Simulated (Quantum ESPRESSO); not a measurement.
Field gradients of Rb₃SbBr₆ from a PBE PAW density (pw.x of a modified build of Quantum ESPRESSO, JTH datasets) with the all-electron reconstruction of Petrilli and co-workers, 20 Ha, k-mesh 3×3×3 through Γ:

```yaml
crystal:
  lattice:
    - [0.00000, 6.07186, 6.07186]
    - [6.07186, 0.00000, 6.07186]
    - [6.07186, 6.07186, 0.00000]
  atoms:
    - { symbol: Rb, position: [0.75000, 0.75000, 0.75000] }
    - { symbol: Rb, position: [0.25000, 0.25000, 0.25000] }
    - { symbol: Rb, position: [0.50000, 0.50000, 0.50000] }
    - { symbol: Sb, position: [0.00000, 0.00000, 0.00000] }
    - { symbol: Br, position: [0.76840, 0.23160, 0.23160] }
    - { symbol: Br, position: [0.23160, 0.76840, 0.76840] }
    - { symbol: Br, position: [0.23160, 0.76840, 0.23160] }
    - { symbol: Br, position: [0.76840, 0.23160, 0.76840] }
    - { symbol: Br, position: [0.23160, 0.23160, 0.76840] }
    - { symbol: Br, position: [0.76840, 0.76840, 0.23160] }
```
The geometry is a computed Materials Project entry, not a measured one. It is Rb3SbBr6 in Fm-3m; whether this form has been observed was not checked. Stability against distortions was not tested.

Vzz is the sum of three terms, each taken along its main axis: the smooth valence density, the ions (nucleus and frozen core) with the augmentation charges of all other spheres, and the all-electron minus smooth density in the atom's own sphere. The split hangs on the datasets.  Cores are frozen. Against all-electron runs on small test molecules, this scheme's |Vzz| missed by −5 % on Br.

```tsv
site	smooth valence density	ions and other spheres	own sphere	Vzz (a.u.)
Br (atoms 5, 6, 7, 8, 9, 10)	-0.093	0.151	…	…
```

Some entries are withheld; supply them.


- Br (atoms 5, 6, 7, 8, 9, 10), own sphere: 2.173
- Br (atoms 5, 6, 7, 8, 9, 10), Vzz (a.u.): 2.232
